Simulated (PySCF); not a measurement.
Gas-phase reaction: 4 NO + 3 F2 ⇌ 2 NO2 + 2 NF3

Method: PySCF energies (xtb for GFN2) plus ideal-gas RRHO corrections (1 bar). The comparison is the NASA 1993 polynomial table, which mixes measured and estimated data. After a fit of one offset per element over all species, the range-separated, M06-2X, PBE0/def2-QZVP and CCSD(T)/def2-TZVPP enthalpies, where run, lie to one side of the table for NF3 (-20 kJ/mol): a fault of the table's entry, another state or a shared error of the levels is possible; this was not checked at source. † marks an energy on the PBE0/def2-TZVP geometry and frequencies; other levels use their own. CCSD(T) freezes the core. Open shells (unrestricted): NO (multiplicity 2, electronic degeneracy 4), NO2 (multiplicity 2); the rest are closed-shell singlets. GFN2 has no spin-polarisation term. Spin-orbit splitting is ignored; it lowers the true energy and changes the entropy of NO. CCSD(T) isn't extrapolated to the basis-set limit; its ΔH°(298 K) is -470.1 kJ in def2-SVP and -531.3 kJ in def2-TZVPP. The harmonic model lacks anharmonicity and excited electronic states, which grow with temperature; levels with a mode under 35 cm⁻¹ are left out.

```json
[
 {"level": "table", "ΔH°(298 K), kJ": "-560.1", "minus table": "-", "ΔG°(1400 K), kJ": "71.4"},
 {"level": "CCSD(T)/def2-TZVPP†", "ΔH°(298 K), kJ": "-531.3", "minus table": "28.8", "ΔG°(1400 K), kJ": "102.2"},
 {"level": "GFN2-xTB", "ΔH°(298 K), kJ": "-1150.5", "minus table": "-590.4", "ΔG°(1400 K), kJ": "-520.1"},
 {"level": "HF/def2-TZVP†", "ΔH°(298 K), kJ": "-300.4", "minus table": "259.7", "ΔG°(1400 K), kJ": "333.1"},
 {"level": "M06-2X/def2-TZVP†", "ΔH°(298 K), kJ": "-609.4", "minus table": "-49.3", "ΔG°(1400 K), kJ": "24.1"},
 {"level": "PBE/def2-TZVP†", "ΔH°(298 K), kJ": "-740.4", "minus table": "-180.3", "ΔG°(1400 K), kJ": "-106.9"},
 {"level": "PBE0/def2-QZVP†", "ΔH°(298 K), kJ": "-686.3", "minus table": "-126.2", "ΔG°(1400 K), kJ": "-52.8"},
 {"level": "r2SCAN/def2-TZVP†", "ΔH°(298 K), kJ": "-726.1", "minus table": "-166.0", "ΔG°(1400 K), kJ": "-92.6"},
 {"level": "LDA/def2-TZVP†", "ΔH°(298 K), kJ": "-993.2", "minus table": "-433.1", "ΔG°(1400 K), kJ": "-359.7"},
 {"level": "ωB97M-V/def2-TZVP†", "ΔH°(298 K), kJ": "-605.0", "minus table": "-44.9", "ΔG°(1400 K), kJ": "28.5"},
 {"level": "ωB97X-V/def2-TZVP†", "ΔH°(298 K), kJ": "-614.5", "minus table": "-54.4", "ΔG°(1400 K), kJ": "19.0"}
]
```
